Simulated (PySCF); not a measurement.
Gas-phase reaction: 4 GeHCl3 → 2 GeCl3 + 3 Cl2 + 2 GeH2

Energies from PySCF, thermal terms from the rigid-rotor harmonic-oscillator model, ideal gas at 1 bar. † marks an energy on the PBE0/def2-TZVP geometry and frequencies. MP2 and CCSD(T) freeze the core. Open shells (unrestricted): GeCl3 (multiplicity 2); the rest are closed-shell singlets. Ge: all electrons, no relativistic terms. GeCl3, GeH2: computed as isolated molecules; such fragments, hydroxides, amides, oligomers or adducts are transient or little studied in the gas. MP2 isn't extrapolated to the basis-set limit; its ΔH°(298 K) is 1620.3 kJ in def2-SVP and 1607.0 kJ in def2-TZVPP. CCSD(T) isn't extrapolated to the basis-set limit. The harmonic model lacks anharmonicity and excited electronic states, which grow with temperature; levels with a mode under 35 cm⁻¹ are left out.

ΔH° and ΔS° at 298 K: CCSD(T)/def2-SVP† 1519 kJ, 463 J/K; HF/def2-TZVP† 1459 kJ, 463 J/K; MP2/def2-SVP† 1620 kJ, 463 J/K; r2SCAN/def2-TZVP† 1493 kJ, 463 J/K; LDA/def2-TZVP† 1499 kJ, 463 J/K.

With the heat capacities included, give log10 K (1 bar) at 600, 1000, 1200, 1800, 2500 K from CCSD(T)/def2-SVP†, HF/def2-TZVP†, MP2/def2-SVP†, r2SCAN/def2-TZVP†, LDA/def2-TZVP†.


```
T (K)  CCSD(T)/def2-SVP†  HF/def2-TZVP†  MP2/def2-SVP†  r2SCAN/def2-TZVP†  LDA/def2-TZVP†
-----  -----------------  -------------  -------------  -----------------  --------------
600               -108.2         -103.0         -117.0             -106.0          -106.5
1000               -55.6          -52.5          -60.9              -54.3           -54.6
1200               -42.6          -40.0          -47.0              -41.5           -41.7
1800               -21.0          -19.3          -23.9              -20.2           -20.4
2500                -9.1           -7.8          -11.2               -8.6            -8.7
```
